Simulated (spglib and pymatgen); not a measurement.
# Nb3CrS6: one structure

```yaml
crystal:
  lattice:
    - [5.80432, 0.00000, 0.00000]
    - [-2.90216, 5.02669, 0.00000]
    - [0.00000, 0.00000, 12.22121]
  atoms:
    - { symbol: Nb, position: [0.00000, 0.00000, 0.00000] }
    - { symbol: Nb, position: [0.00000, 0.00000, 0.50000] }
    - { symbol: Nb, position: [0.66667, 0.33333, 0.49646] }
    - { symbol: Nb, position: [0.33333, 0.66667, 0.99646] }
    - { symbol: Nb, position: [0.66667, 0.33333, 0.00354] }
    - { symbol: Nb, position: [0.33333, 0.66667, 0.50354] }
    - { symbol: Cr, position: [0.66667, 0.33333, 0.75000] }
    - { symbol: Cr, position: [0.33333, 0.66667, 0.25000] }
    - { symbol: S, position: [0.33481, 0.00337, 0.87073] }
    - { symbol: S, position: [0.33144, 0.33481, 0.37073] }
    - { symbol: S, position: [0.99663, 0.33144, 0.87073] }
    - { symbol: S, position: [0.66519, 0.99663, 0.37073] }
    - { symbol: S, position: [0.66856, 0.66519, 0.87073] }
    - { symbol: S, position: [0.00337, 0.66856, 0.37073] }
    - { symbol: S, position: [0.99663, 0.66519, 0.62927] }
    - { symbol: S, position: [0.66519, 0.66856, 0.12927] }
    - { symbol: S, position: [0.66856, 0.00337, 0.62927] }
    - { symbol: S, position: [0.00337, 0.33481, 0.12927] }
    - { symbol: S, position: [0.33481, 0.33144, 0.62927] }
    - { symbol: S, position: [0.33144, 0.99663, 0.12927] }
```

Give it as an XYZ file.


```xyz
20
Lattice="5.8043 0.0000 0.0000 -2.9022 5.0267 0.0000 0.0000 0.0000 12.2212" Properties=species:S:1:pos:R:3 pbc="T T T"
Nb     0.0000     0.0000     0.0000
Nb     0.0000     0.0000     6.1106
Nb     2.9022     1.6756     6.0673
Nb     0.0000     3.3511    12.1779
Nb     2.9022     1.6756     0.0433
Nb     0.0000     3.3511     6.1539
Cr     2.9022     1.6756     9.1659
Cr     0.0000     3.3511     3.0553
S      1.9336     0.0169    10.6414
S      0.9521     1.6830     4.5308
S      4.8229     1.6660    10.6414
S      0.9686     5.0097     4.5308
S      1.9501     3.3437    10.6414
S     -1.9207     3.3606     4.5308
S      3.8543     3.3437     7.6904
S      1.9207     3.3606     1.5798
S      3.8708     0.0169     7.6904
S     -0.9521     1.6830     1.5798
S      0.9815     1.6660     7.6904
S     -0.9686     5.0097     1.5798
```

Structure: Materials Project mp-1189260, relaxed with DFT. Analysis: spglib and pymatgen, 0.01 Å.
